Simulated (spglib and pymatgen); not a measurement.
W2NCl8 in P-1

Space group P-1 (No. 2); a = 6.4917 Å, b = 6.5476 Å, c = 6.9879 Å, α = 90.21°, β = 97.64°, γ = 96.65°

```
atom  site  symmetry       x       y       z
----  ----  --------  ------  ------  ------
W       2i         1  0.0520  0.4090  0.7675
N       1c        -1  0.0000  0.5000  0.0000
Cl      2i         1  0.6377  0.3869  0.2264
Cl      2i         1  0.1090  0.3124  0.4096
Cl      2i         1  0.2650  0.7836  0.3052
Cl      2i         1  0.2137  0.1309  0.8688
```

Q: Generate every atomic position in the conventional cell.

A: 11 atoms, in fractional coordinates:

| atom | x | y | z |
|---|---|---|---|
| W | 0.0520 | 0.4090 | 0.7675 |
| W | 0.9480 | 0.5910 | 0.2325 |
| N | 0.0000 | 0.5000 | 0.0000 |
| Cl | 0.3623 | 0.6131 | 0.7736 |
| Cl | 0.6377 | 0.3869 | 0.2264 |
| Cl | 0.1090 | 0.3124 | 0.4096 |
| Cl | 0.8910 | 0.6876 | 0.5904 |
| Cl | 0.2650 | 0.7836 | 0.3052 |
| Cl | 0.7350 | 0.2164 | 0.6948 |
| Cl | 0.2137 | 0.1309 | 0.8688 |
| Cl | 0.7863 | 0.8691 | 0.1312 |

The structure is the DFT-relaxed one (GGA, GGA+U or r2SCAN) of Materials Project entry mp-570568. Worked out with spglib and pymatgen to 0.01 Å.
